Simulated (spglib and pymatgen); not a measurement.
Simulated powder pattern, Cu Kα, λ = 1.54184 Å (kinematic, ideal powder, no thermal factors, no anomalous dispersion; the 14 strongest lines at most, above 1 %, up to 2θ = 90°):

```json
[
 {"2θ (°)": "18.43", "I/Imax (%)": "22"},
 {"2θ (°)": "23.63", "I/Imax (%)": "50"},
 {"2θ (°)": "23.76", "I/Imax (%)": "100"},
 {"2θ (°)": "25.12", "I/Imax (%)": "14"},
 {"2θ (°)": "28.53", "I/Imax (%)": "32"},
 {"2θ (°)": "29.56", "I/Imax (%)": "53"},
 {"2θ (°)": "34.67", "I/Imax (%)": "20"},
 {"2θ (°)": "37.37", "I/Imax (%)": "30"},
 {"2θ (°)": "37.54", "I/Imax (%)": "24"},
 {"2θ (°)": "38.37", "I/Imax (%)": "15"},
 {"2θ (°)": "38.52", "I/Imax (%)": "11"},
 {"2θ (°)": "38.65", "I/Imax (%)": "13"},
 {"2θ (°)": "39.15", "I/Imax (%)": "13"},
 {"2θ (°)": "39.69", "I/Imax (%)": "11"}
]
```

Question: Which structure gives this pattern?
(A) CsHSO4, P2₁/m (No. 11), a = 5.6033 Å, b = 5.9465 Å, c = 7.2972 Å, α = γ = 90.00°, β = 100.16°
(B) ZrP2H2O6, P-3 (No. 147), a = b = 5.5171 Å, c = 5.6238 Å, α = β = 90.00°, γ = 120.00°
(C) CsNb(PO4)2, C2/m (No. 12), a = 8.7413 Å, b = 5.2614 Å, c = 8.7736 Å, α = γ = 90.00°, β = 93.41°
(D) CsPH2O4, P2₁ (No. 4), a = 4.8763 Å, b = 6.2579 Å, c = 7.8560 Å, α = γ = 90.00°, β = 106.54°

Answer: D, CsPH2O4, P2₁ (No. 4), a = 4.8763 Å, b = 6.2579 Å, c = 7.8560 Å, α = γ = 90.00°, β = 106.54°

Other candidates: ZrP2H2O6, DFT-relaxed, Materials Project mp-643013; CsNb(PO4)2, DFT-relaxed, Materials Project mp-555286; CsHSO4, DFT-relaxed, Materials Project mp-557752.

Structure: Materials Project mp-1188121, relaxed with DFT. Analysis: spglib and pymatgen, 0.01 Å.
